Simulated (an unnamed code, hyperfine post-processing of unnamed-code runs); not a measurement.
# Na3LiMnBPO7: working out a paramagnetic 7Li shift

A spin-polarised calculation (DFT, PBEsol+U, plane-wave PAW, default files (PAW set soft_2), collinear spin, scalar-relativistic; the unnamed code) with all Mn moments parallel (S = 2.5 each) puts a spin density ρ↑ − ρ↓ of -0.002616 e/Å³, counted along the moments, at one Li nucleus (4 Mn through links of 72° (2), 89° (2) and 123° (2)). Take g = 2, spin-only moments and Θ = 0 K (a pure Curie law); γ/2π of 7Li is 16.5483 MHz/T.

**Task.** Find the contact field, the hyperfine constant and the contact shift at 320 K and 400 K, supposing that the crystal is a paramagnet with these local moments at both.

1. A spin density ρ_s carries a moment density μB ρ_s, and the contact field is B_c = (2μ₀/3) μB ρ_s. For 1 e/Å³ that is 7.769 T, so B_c = -0.02032 T.

2. With H = A S·I summed over the ions, A = γB_c/(2πS) = 16.5483 × −0.02032 / 2.5 = -0.135 MHz.

3. In a field B0 the paramagnet reaches only a fraction of saturation, M/M_sat = g μB (S + 1) B0 / [3 k_B (T − Θ)]. At 320 K this is 4.8979e-03 per tesla, or 2.30 % at 4.7 T.

4. The shift is that fraction of B_c over B0, so B0 drops out: δ = -0.02032 × 4.8979e-03 × 10⁶ = -100 ppm at 320 K.

5. At 400 K it scales by (320 − Θ)/(400 − Θ) = 0.800, to -80 ppm.

6. The sign says that the spin at the nucleus is opposite to the Mn moments, as where spin polarisation outweighs delocalisation. Over this level and the 2 others of the session's ladder with the same moment and an open gap (any hybrids aside), the field runs from -0.0499 to -0.0203 T. Orbital and pseudocontact parts are not included.

Measured cost of this study's runs, whether or not they are used above (unnamed code, Na3LiMnBPO7, 28 atoms), all on 8 threads of AMD EPYC 9R45 (Zen 5), shared host:

| run | level | k-mesh | cutoff | runs | wall time |
| --- | --- | --- | --- | --- | --- |
| relaxation of atoms and fields at the nuclei | PBEsol+U, spin-polarised | 4×3×2 | 420 eV | 1 | 13 s |
| SCF and fields at the nuclei | PBEsol+U, spin-polarised | 4×4×3 | 420 eV | 3 | 9.8 to 14 s each |
| SCF and fields at the nuclei | r2SCAN+U, spin-polarised | 4×4×3 | 500 eV | 1 | 20 s |
| SCF and fields at the nuclei (altered settings) | PBEsol+U, spin-polarised | 4×4×3 | 800 eV | 1 | 18 s |

[Hosts, paths, dates, database ids (printed as entryN), source tags and the programs' standing remarks are cut or masked in the printed files.]
